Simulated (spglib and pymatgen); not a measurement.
Space group P4/nmm, origin choice 1 (No. 129); a = b = 5.604 Å, c = 8.020 Å, α = β = γ = 90.00°

```
atom  site  symmetry       x       y       z
----  ----  --------  ------  ------  ------
Na      2b      -4m2  0.5000  0.5000  0.5000
La      2a      -4m2  0.0000  0.0000  0.0000
Mg      2c       4mm  0.0000  0.5000  0.2552
W       2c       4mm  0.5000  0.0000  0.2569
O       8j       ..m  0.2566  0.2434  0.2296
O       2c       4mm  0.5000  0.0000  0.0035
O       2c       4mm  0.5000  0.0000  0.4901
```

Problem. Decompose the zone-centre vibrations into irreducible representations and say which are IR or Raman active.

Solution. Point group 4/mmm, 20 atoms in the primitive cell, 60 modes. Γ = 6A1g + A2g + 3B1g + 2B2g + 9Eg + A1u + 8A2u + 2B1u + B2u + 9Eu. Acoustic: A2u + Eu. IR active: 7A2u + 8Eu. Raman active: 6A1g + 3B1g + 2B2g + 9Eg. Silent: A2g + A1u + 2B1u + B2u. (Labels as in phonopy's character tables, standard setting.)

Problem. Can this crystal be polar, piezoelectric or chiral, and how many independent tensor components has it?

Solution. 
| Property | Result |
|---|---|
| Point group | 4/mmm |
| Centre of inversion | yes |
| Chiral (Sohncke) group | no |
| Spontaneous polarisation | forbidden |
| Dielectric tensor | 2 independent; non-zero ε11, ε22, ε33 |
| Piezoelectric tensor | all zero |
| Elastic tensor | 6 independent; non-zero C11, C12, C13, C22, C23, C33, C44, C55, C66 |

(Cartesian frame: a along x, b in the xy plane; Voigt indices.)

Coordinates from mp-556619 of the Materials Project (computed, not measured). Worked out with spglib and pymatgen to 0.01 Å.
